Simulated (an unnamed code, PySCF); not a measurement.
Ways to break one bond of FC(F)F [fluoroform]:

A. FC(F)F -> F[C](F)F + H atom
B. FC(F)F → F[CH]F + F atom

Quantity: bond dissociation energy (enthalpy at 298 K, with B3LYP-D3(BJ) rigid-rotor harmonic-oscillator terms from PySCF), kJ/mol. Structures are relaxed separately at B3LYP-D3(BJ)/def2-TZVP in the unnamed code. Correlated levels leave the core frozen unless marked. UHF or UKS for open shells. No spin-orbit coupling. No relativistic terms. Basis-set limits of correlation are two-point, X^-3; Hartree-Fock from the larger set. [CCSD(T)-MP2]/basis is that difference in the basis named.

Rank them by bond dissociation energy at RI-MP2/CBS(aug-cc-pVTZ,aug-cc-pVQZ)+[CCSD(T)-MP2]/aug-cc-pVTZ (unnamed code), lowest first.

A (450.6 kJ/mol), B (538.0 kJ/mol)
